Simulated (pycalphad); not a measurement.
CALPHAD calculation (pycalphad, COST 507 light-alloy database (1999)), 1 atm. The data set is of 1999 and partly superseded. Diffusion is slow at the low end, where real alloys seldom reach equilibrium.

**Question.** How does the equilibrium phase assembly of Zr-20.58Al (wt.%) change on cooling from 2077 °C to 237 °C?

**Answer.** 
```csv
T (°C),phases above,phases below
1495.6,liquid,AL4ZR5 + liquid
1492.2,AL4ZR5 + liquid,AL3ZR2 + AL4ZR5
1256.3,AL3ZR2 + AL4ZR5,AL4ZR5 + ALZR
```
Changes were sought between steps of 40 K, so a narrower field can be missed.

Database names, with the compositions (at.%) that they take in these runs: AL4ZR5: Zr 56 Al 44; AL3ZR2: Al 60 Zr 40; ALZR: Zr 50 Al 50.
